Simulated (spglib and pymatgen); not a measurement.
Simulated powder pattern, Cu Kα, λ = 1.54184 Å (kinematic, ideal powder, no thermal factors, no anomalous dispersion; the 14 strongest lines at most, above 1 %, up to 2θ = 90°):

```json
[
 {"2θ (°)": "9.07", "I/Imax (%)": "97"},
 {"2θ (°)": "9.23", "I/Imax (%)": "90"},
 {"2θ (°)": "10.04", "I/Imax (%)": "40"},
 {"2θ (°)": "22.87", "I/Imax (%)": "42"},
 {"2θ (°)": "24.04", "I/Imax (%)": "100"},
 {"2θ (°)": "25.66", "I/Imax (%)": "35"},
 {"2θ (°)": "27.02", "I/Imax (%)": "91"},
 {"2θ (°)": "27.45", "I/Imax (%)": "27"},
 {"2θ (°)": "30.04", "I/Imax (%)": "22"},
 {"2θ (°)": "30.71", "I/Imax (%)": "77"},
 {"2θ (°)": "32.21", "I/Imax (%)": "24"},
 {"2θ (°)": "34.99", "I/Imax (%)": "31"},
 {"2θ (°)": "36.21", "I/Imax (%)": "47"},
 {"2θ (°)": "36.83", "I/Imax (%)": "27"}
]
```

Task: To which candidate does the pattern belong?
A) Ti4Te9I4O, C2/c (No. 15), a = 22.8300 Å, b = 6.3290 Å, c = 19.8312 Å, α = γ = 90.00°, β = 123.51°
B) Nb4Te9I4O, C2/c (No. 15), a = 23.1187 Å, b = 6.3085 Å, c = 20.8900 Å, α = γ = 90.00°, β = 122.50°
C) NbTe4Cl4O, P-1 (No. 2), a = 8.1417 Å, b = 12.4918 Å, c = 12.9429 Å, α = 81.25°, β = 82.18°, γ = 78.72°

Result: B, Nb4Te9I4O, C2/c (No. 15), a = 23.1187 Å, b = 6.3085 Å, c = 20.8900 Å, α = γ = 90.00°, β = 122.50°

Other candidates: Ti4Te9I4O, DFT-relaxed, Materials Project mp-582657; NbTe4Cl4O, DFT-relaxed, Materials Project mp-1204459.

Coordinates from mp-558408 of the Materials Project (computed, not measured). By spglib and pymatgen, symprec 0.01 Å.
